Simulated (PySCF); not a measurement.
Gas-phase reaction: 3 (CH₃)₃SiH = 3 ethylsilane + C₃H₆ (propylene)

Computed with PySCF and rigid-rotor harmonic-oscillator thermochemistry at 1 bar. † marks an energy on the PBE0/def2-TZVP geometry and frequencies; other levels use their own. MP2 freezes the core. 6-31G* has spherical d functions here. All species are closed-shell singlets. B3LYP is the form with VWN-RPA correlation. MP2 isn't extrapolated to the basis-set limit.

```
level              ΔH°(298 K), kJ
-----------------  --------------
B3LYP/6-31G*                  305
M06-2X/def2-TZVP†               …
MP2/def2-TZVPP†               377
PBE0/def2-TZVP                  …
r2SCAN/def2-TZVP†             379
```

Problem. Fill in the missing entries.

Solution. 
- M06-2X/def2-TZVP†, ΔH°(298 K), kJ: 367
- PBE0/def2-TZVP, ΔH°(298 K), kJ: 363
